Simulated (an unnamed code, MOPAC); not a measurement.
Constitutional and geometric isomers with formula C2H5B. Gas-phase values, no solvent. One relaxed conformer stands for each flexible species; it need not be the lowest. Strings in code marks are SMILES.

Quantity: electronic energy of isomers of C2H5B relative to `BC=C`, in kJ/mol. The restricted reference of `BC=C` is unstable towards unrestricted orbitals. Semi-empirical values (MOPAC) are differences of heats of formation.

Level 1: composite: frozen-core CCSD(T) with HF/cc-pVQZ and the correlation energy extrapolated as X^-3 from cc-pVTZ and cc-pVQZ, plus CCSDT(Q) minus CCSD(T) in cc-pVDZ // B3LYP-D3(BJ)/def2-TZVP (unnamed code)
Level 2: CAM-B3LYP/cc-pVTZ // B3LYP-D3(BJ)/def2-TZVP (unnamed code)
Level 3: AM1 // B3LYP-D3(BJ)/def2-TZVP (MOPAC)
Level 4: PM7 // B3LYP-D3(BJ)/def2-TZVP (MOPAC)

```tsv
species	level 2	level 3	level 4
`[H]/B=C/C`	73.6	112.5	48.7
`C=BC`	1.92	65.4	6.96
`B1CC1`	46.8	58.2	4.77
```

Task: What does level 1 give for each, and how far do the other levels lie from it on average?

Result: 
- `[H]/B=C/C`: 74.0
- `C=BC`: 6.46
- `B1CC1`: 52.2
Mean absolute difference from level 1, which has limits of its own, over these rows (drawn at random from the members that have all these levels): level 2 3.44 kJ/mol, level 3 34.47 kJ/mol, level 4 24.41 kJ/mol.
